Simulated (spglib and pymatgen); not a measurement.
```cif
data_Fe4O16Ta4
_chemical_formula_sum 'Ta4 Fe4 O16'
_space_group_name_H-M_alt 'C2/m'
_space_group_IT_number 12
_space_group_name_Hall '-C 2y'
_cell_length_a 12.57098
_cell_length_b 3.84978
_cell_length_c 6.66284
_cell_angle_alpha 90.000
_cell_angle_beta 107.394
_cell_angle_gamma 90.000
loop_
_atom_site_label
_atom_site_type_symbol
_atom_site_symmetry_multiplicity
_atom_site_Wyckoff_symbol
_atom_site_fract_x
_atom_site_fract_y
_atom_site_fract_z
_atom_site_occupancy
Ta1 Ta 4 i 0.10486 0.00000 0.22360 1
Fe1 Fe 4 i 0.30489 0.50000 0.19432 1
O1 O 4 i 0.05461 0.00000 0.86901 1
O2 O 4 i 0.13709 0.00000 0.51059 1
O3 O 4 i 0.13284 0.50000 0.20105 1
O4 O 4 i 0.25486 0.00000 0.14818 1
```

Q: How many optical modes are there at Γ, of which symmetry, and which show in IR and Raman spectra?

A: Point group 2/m, 12 atoms in the primitive cell, 36 modes. Γ = 12Ag + 6Bg + 6Au + 12Bu. Acoustic: Au + 2Bu. IR active: 5Au + 10Bu. Raman active: 12Ag + 6Bg. Silent: none. (Labels as in phonopy's character tables, standard setting.)

Q: Can this crystal be polar, piezoelectric or chiral, and how many independent tensor components has it?

A: 
```
Quantity                                                                                                    Result
------------------------  ----------------------------------------------------------------------------------------
Point group                                                                                                    2/m
Centre of inversion                                                                                            yes
Chiral (Sohncke) group                                                                                          no
Spontaneous polarisation                                                                                 forbidden
Dielectric tensor                                                       4 independent; non-zero ε11, ε22, ε33, ε13
Piezoelectric tensor                                                                                      all zero
Elastic tensor            13 independent; non-zero C11, C12, C13, C15, C22, C23, C25, C33, C35, C44, C46, C55, C66
```

(Cartesian frame: b along y, a along x; Voigt indices.)

The structure is the DFT-relaxed one (GGA, GGA+U or r2SCAN) of Materials Project entry mp-754944. Analysis: spglib and pymatgen, 0.01 Å.
